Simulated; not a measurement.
## Habitual settings against a tight run: Cu7Si2 (P1, 9 atoms in the cell)

Self-consistent single point.

```
Cu7Si2
1.0
    4.08477     0.00000     0.00000
   -2.04238     3.53751     0.00000
    0.00000     0.00000     7.58739
Si Cu
2 7
Cartesian
 -0.00477   2.34528   6.05956
  2.08434   1.17031   1.45976
  0.01303   2.31096   1.17773
  2.01628   1.22447   6.42443
 -0.00551   2.37666   3.80153
  2.01699   1.14451   3.84385
 -0.02312   0.07185   2.57829
  0.03572  -0.02819   5.04256
 -0.00580  -0.00333  -0.03814
```

Computed with PBEsol, PAW files made with PBE (plane waves).

Base settings: basis.ecutwfc = 420 eV; kpoints.mp_grid.grid = 7 7 3; hamiltonian.xc = pbesol; hamiltonian.pseudopotentials = {kind: paw} (the program's default PAW files); scf.occupations.method = cold; scf.occupations.width = 0.1 eV.

Tight run (finer mesh or higher cutoff; not a proven limit): basis.ecutwfc: 420 eV → 590 eV; kpoints.mp_grid.grid: 7 7 3 → 10 10 5; scf.convergence.dr2_threshold: default (1e-07 eV) → 1e-09 eV. It gave Fermi level (on the code's own zero) 15.44 eV; pressure -4.97 GPa; largest force (vector length) 0.818 eV/Å.

Quick runs, as changes from the base:
- A: the base itself
- B: basis.ecutwfc: 420 eV → 210 eV; kpoints.mp_grid.grid: 7 7 3 → 4 4 4
- C: basis.ecutwfc: 420 eV → 335 eV; kpoints.mp_grid.grid: 7 7 3 → 2 2 2
- D: basis.ecutwfc: 420 eV → 250 eV; kpoints.mp_grid.grid: 7 7 3 → 6 6 6; scf.occupations.width: 0.1 eV → 0.136 eV; kpoints.mp_grid.shift: default → 0.5 0.5 0.5; scf.convergence.dr2_threshold: default (1e-07 eV) → 0.0001 eV
- E: basis.ecutwfc: 420 eV → 250 eV; kpoints.mp_grid.grid: 7 7 3 → 3 3 3; scf.occupations.method: cold → gaussian; scf.occupations.width: 0.1 eV → 0.5 eV; scf.convergence.dr2_threshold: default (1e-07 eV) → 0.001 eV

Energies are extrapolated to zero smearing width, which holds to low order in the width alone.

The count of work is k-points × plane waves × bands × iterations; it is no time. 

Pressures in the table are the program's without its Pulay estimate, at a fixed set of plane waves; the tight run's value above holds the estimate.

The starting cell comes from a database of computed structures (which also holds hypothetical and non-ambient phases and stackings), without a prior relaxation at this level. Its atoms were displaced at random from the sites of space group no. 164. Spin polarisation is off. In the base run, with a pressure of about -5 GPa the cell is away from its equilibrium volume at this level.

```tsv
run	energy less tight (meV/atom)	pressure less tight (GPa)	largest miss in a force vector (eV/Å)	count of work / tight
A	-2.4	-0.10	0.042	0.14
B	5215.1	-349.50	0.519	0.021
C	144.3	-1.95	0.590	0.0094
D	1153.8	-97.13	0.138	0.050
E	1157.7	-98.26	0.245	0.0066
```

Among the runs at the tight run's level, the energy misses run from 2.4 to 5215.1 meV/atom.

Left out of this page: 1 run of the series outside the window shown, repeating another row's setting, or not comparable.

Keys are those of the program.
